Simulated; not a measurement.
Worked example: relaxation of the atoms of NaF (I4mm, 2 atoms in the cell).

Level of theory: PBE (plane waves, PAW).

The change in words: one atom moved by 0.15 angstrom; relax: default → atoms; relax.f_tol: default → 0.01 eV/Å. Reference geometry:
```
CELL_PARAMETERS angstrom
      0.00000     2.32194     2.32194
      2.32194     0.00000     2.32194
      2.32194     2.32194     0.00000
ATOMIC_POSITIONS crystal
  Na 0.00000 0.00000 0.00000
  F  0.50000 0.50000 0.50000
```

Reference input (self-consistent single point, DFT, PBE, plane waves, default PAW files): basis.ecutwfc = 30.9 Ry; kpoints.mp_grid.grid = 9 9 9; hamiltonian.xc = pbe; hamiltonian.pseudopotentials = {kind: paw} (the program's default PAW files); scf.occupations.method = fermi_dirac; scf.occupations.width = 0.0007 Ry. This run's input differs from it in these lines:

```diff
@@ -7,3 +7,3 @@
   atoms:
-    - { symbol: Na, position_ang: [0.00000000, 0.00000000, 0.00000000] }
+    - { symbol: Na, position_ang: [-0.00000000, -0.00000000, 0.15000229] }
     - { symbol: F, position_ang: [2.32194500, 2.32194500, 2.32194500] }
@@ -22,2 +22,4 @@
     width: 0.0007 Ry
+relax:
+  f_tol: 0.01
 output:
```

The program printed (abridged):

```
   [... SCF lines of the steps left out ...]
relax step   1: F+E_penalty+E_count = -2297.39870086 eV  Δ(F+E_penalty+E_count) = +0.000e0 eV  max|allowed force component| = 3.906e-1 eV/Å  Δτ_max = 0.0000 Å  (6 SCF iters, dr2 threshold 2.50e-6 eV, accepted)
relax step   2: F+E_penalty+E_count = -2297.40801317 eV  Δ(F+E_penalty+E_count) = -9.312e-3 eV  max|allowed force component| = 3.082e-1 eV/Å  Δτ_max = 0.0134 Å  (5 SCF iters, dr2 threshold 9.54e-6 eV, accepted)
relax step   3: F+E_penalty+E_count = -2297.42619223 eV  Δ(F+E_penalty+E_count) = -1.818e-2 eV  max|allowed force component| = 5.573e-3 eV/Å  Δτ_max = 0.0604 Å  (6 SCF iters, dr2 threshold 5.94e-6 eV, accepted)
relax step   4: F+E_penalty+E_count = -2297.42619223 eV  Δ(F+E_penalty+E_count) = -3.186e-9 eV  max|allowed force component| = 5.604e-3 eV/Å  Δτ_max = 0.0000 Å  (2 SCF iters, accepted)
the relaxation is at rest under the 8 symmetry operations that the run kept from its start: a minimum is not shown …
Stability not checked: this state was not tested for a lower state beside it, because too few of the mixer's solves of this state at the end of the SCF gave a …
Free energy (F): -2297.426192 eV
Internal energy: -2297.426192 eV  (E = F + TS)
E sigma→0 (E₀):  -2297.426192 eV
Fermi energy:    4.119534 eV
--- Forces (eV/Å), atoms counted from 1 ---
  atom   1  Na    -0.00000000     0.00000000    -0.00562858
  atom   2  F      0.00000000     0.00000000     0.00558018
   [... lines left out ...]
--- Relaxed structure (4 steps of the walk, 4 accepted, 0 SCFs on fresh bases) ---
  F+E_penalty+E_count = -2297.42619223 eV   max|allowed force component| = 5.604e-3 eV/Å
  atoms:
    - { symbol: Na, position: [0.01641575291888326, 0.01641575291888326, -0.01641575291888326] }
    - { symbol: F, position: [0.515885246889467, 0.515885246889467, 0.484114753110533] }
```

The run converged.  The full log also holds: “iter 4 did not close the SCF: its close was put off for the readings that it lacked (scf_convergence_deferred on its scf_iter line)”. The full log also holds: “iter 5 did not close the SCF: its close was put off for the readings that it lacked (scf_convergence_deferred on its scf_iter line)”.

Summary of the result:
| Item | Value |
|---|---|
| Free energy E − TS (on the zero of these files) | -2297.4262 eV |
| Top of the valence band (on the code's own zero) | 0.97 eV |
| Gap on the k-point mesh | 6.28 eV |
| Pressure | 1.79 GPa |
| Largest force (vector length) | 0.006 eV/Å |
| Relaxation steps | 4 |

The starting cell has typed, rounded lattice constants, without a prior relaxation at this level. Its lattice was rescaled by up to half a per cent. For this run, on top of that: one atom moved by 0.15 angstrom. The relaxation keeps the symmetry of its start, so its end need not be a minimum. The program's pressure includes its estimate of the finite-basis (Pulay) stress.

Keys are those of the program.
